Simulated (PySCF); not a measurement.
Gas-phase reaction: 2 AlCl + 3 H2 + 2 C3H4 (propyne) → 2 AlH(CH3)2 + 2 CCl

Method: PySCF energies plus ideal-gas RRHO corrections (1 bar). † marks an energy on the PBE0/def2-TZVP geometry and frequencies; other levels use their own. 6-31G* has spherical d functions here. Open shells (unrestricted): CCl (multiplicity 2, electronic degeneracy 4); the rest are closed-shell singlets. Spin-orbit splitting is ignored; it lowers the true energy and changes the entropy of CCl. B3LYP is the form with VWN-RPA correlation. Methyl groups turn as free rotors in AlH(CH3)2. AlH(CH3)2: computed as isolated molecules; such fragments, hydroxides, amides, oligomers or adducts are transient or little studied in the gas. The harmonic model lacks anharmonicity and excited electronic states, which grow with temperature; levels with a mode under 35 cm⁻¹ are left out.

ΔH° and ΔS° at 298 K: B3LYP/def2-TZVP† 599 kJ, -269 J/K; HF/6-31G* 490 kJ, -268 J/K; HF/def2-TZVP† 490 kJ, -269 J/K; M06-2X/def2-TZVP† 628 kJ, -269 J/K; PBE/def2-TZVP† 576 kJ, -269 J/K.

**Question.** With the heat capacities included, give log10 K (1 bar) at 500, 600, 1400, 1600, 1800 K from B3LYP/def2-TZVP†, HF/6-31G*, HF/def2-TZVP†, M06-2X/def2-TZVP†, PBE/def2-TZVP†.

**Answer.** 
```csv
T (K),B3LYP/def2-TZVP†,HF/6-31G*,HF/def2-TZVP†,M06-2X/def2-TZVP†,PBE/def2-TZVP†
500,-76.8,-65.4,-65.4,-79.9,-74.4
600,-66.5,-57.0,-57.0,-69.0,-64.5
1400,-37.0,-32.9,-32.9,-38.1,-36.1
1600,-34.2,-30.7,-30.6,-35.1,-33.4
1800,-32.0,-28.9,-28.8,-32.8,-31.3
```
